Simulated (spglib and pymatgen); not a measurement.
**Yb2Be2Si2NiO10: a form to analyse**

An unreduced description of a crystal follows.

```cif
data_Be4Ni2O20Si4Yb4
_chemical_formula_sum 'Be4 Ni2 O20 Si4 Yb4'
_space_group_name_H-M_alt 'P 1'
_space_group_IT_number 1
_cell_length_a 11.06315
_cell_length_b 8.81745
_cell_length_c 7.48729
_cell_angle_alpha 148.119
_cell_angle_beta 90.000
_cell_angle_gamma 77.467
loop_
_space_group_symop_operation_xyz
  'x, y, z'
loop_
_atom_site_label
_atom_site_type_symbol
_atom_site_fract_x
_atom_site_fract_y
_atom_site_fract_z
_atom_site_occupancy
Be1 Be 0.29718 0.83247 0.27416 1
Be2 Be 0.48618 0.53507 0.47676 1
Be3 Be 0.98618 0.03507 0.31256 1
Be4 Be 0.79718 0.33247 0.10996 1
Ni1 Ni 0.64168 0.93377 0.79336 1
Ni2 Ni 0.14168 0.43377 0.79336 1
O1 O 0.10518 0.75507 0.91526 1
O2 O 0.61848 0.23957 0.66826 1
O3 O 0.29438 0.49447 0.93426 1
O4 O 0.48898 0.87307 0.81286 1
O5 O 0.60518 0.25507 0.31406 1
O6 O 0.98898 0.37307 0.65246 1
O7 O 0.84928 0.03157 0.23376 1
O8 O 0.16488 0.12797 0.05666 1
O9 O 0.66488 0.62797 0.91846 1
O10 O 0.77318 0.51527 0.49096 1
O11 O 0.01018 0.85227 0.32796 1
O12 O 0.34928 0.53157 0.54856 1
O13 O 0.11848 0.73957 0.53006 1
O14 O 0.67818 0.61247 0.27266 1
O15 O 0.51018 0.35227 0.09576 1
O16 O 0.27318 0.01527 0.25876 1
O17 O 0.93408 0.33597 0.03816 1
O18 O 0.17818 0.11247 0.67146 1
O19 O 0.43408 0.83597 0.35296 1
O20 O 0.79438 0.99447 0.77386 1
Si1 Si 0.22358 0.84807 0.92866 1
Si2 Si 0.55978 0.51947 0.10006 1
Si3 Si 0.05978 0.01947 0.65806 1
Si4 Si 0.72358 0.34807 0.48666 1
Yb1 Yb 0.46428 0.11277 0.35686 1
Yb2 Yb 0.96428 0.61277 0.58786 1
Yb3 Yb 0.31908 0.25477 0.99886 1
Yb4 Yb 0.81908 0.75477 0.22986 1
```

### Question
Find the space group, the conventional cell and the occupied Wyckoff positions.

### Answer
Monoclinic, point group 2/m, Pearson symbol mP34; the primitive cell holds 34 atoms. Sites, in one of the equivalent choices of origin:

Space group P2₁/c (No. 14); a = 4.657 Å, b = 7.487 Å, c = 10.087 Å, α = γ = 90.00°, β = 90.63°

```json
[
 {"atom": "Yb", "site": "4e", "symmetry": "1", "x": "0.0016", "y": "0.1155", "z": "0.3226"},
 {"atom": "Be", "site": "4e", "symmetry": "1", "x": "0.4458", "y": "0.4179", "z": "0.3445"},
 {"atom": "Si", "site": "4e", "symmetry": "1", "x": "0.4962", "y": "0.2790", "z": "0.0819"},
 {"atom": "Ni", "site": "2a", "symmetry": "-1", "x": "0.0000", "y": "0.0000", "z": "0.0000"},
 {"atom": "O", "site": "4e", "symmetry": "1", "x": "0.7130", "y": "0.1161", "z": "0.1315"},
 {"atom": "O", "site": "4e", "symmetry": "1", "x": "0.3054", "y": "0.3426", "z": "0.2076"},
 {"atom": "O", "site": "4e", "symmetry": "1", "x": "0.2134", "y": "0.9198", "z": "0.1527"},
 {"atom": "O", "site": "4e", "symmetry": "1", "x": "0.7174", "y": "0.4309", "z": "0.0232"},
 {"atom": "O", "site": "4e", "symmetry": "1", "x": "0.2848", "y": "0.3006", "z": "0.4635"}
]
```

Coordinates from mp-18715 of the Materials Project (computed, not measured). (spglib and pymatgen; tolerance 0.01 Å.)
